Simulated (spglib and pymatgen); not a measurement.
**CsI: one structure**

An unreduced description of a crystal follows.

```
CELL_PARAMETERS angstrom
      7.74812     1.65952    -7.69771
     -2.73145     0.32199   -10.69942
     -1.48862     4.12796     3.35771
ATOMIC_POSITIONS crystal
  Cs 0.20259 0.54333 0.28055
  Cs 0.71077 0.53515 0.28055
  Cs 0.21077 0.03515 0.28055
  Cs 0.70259 0.04333 0.28055
  I  0.96285 0.28306 0.78055
  I  0.95050 0.79541 0.78055
  I  0.45050 0.29541 0.78055
  I  0.46285 0.78306 0.78055
```

Question: Find the space group, the conventional cell and the occupied Wyckoff positions.

Answer: Orthorhombic, point group mmm, Pearson symbol oP4; the primitive cell holds 4 atoms. Sites, in one of the equivalent choices of origin:

Space group Pmmn, origin choice 1 (No. 59); a = 5.525 Å, b = 7.833 Å, c = 5.491 Å, α = 90.00°, β = 90.00°, γ = 90.00°

| atom | site | symmetry | x | y | z |
|---|---|---|---|---|---|
| Cs | 2a | mm2 | 0.0000 | 0.0000 | 0.2418 |
| I | 2b | mm2 | 0.0000 | 0.5000 | 0.2624 |

The structure is the DFT-relaxed one (GGA, GGA+U or r2SCAN) of Materials Project entry mp-1444738. Worked out with spglib and pymatgen to 0.01 Å.
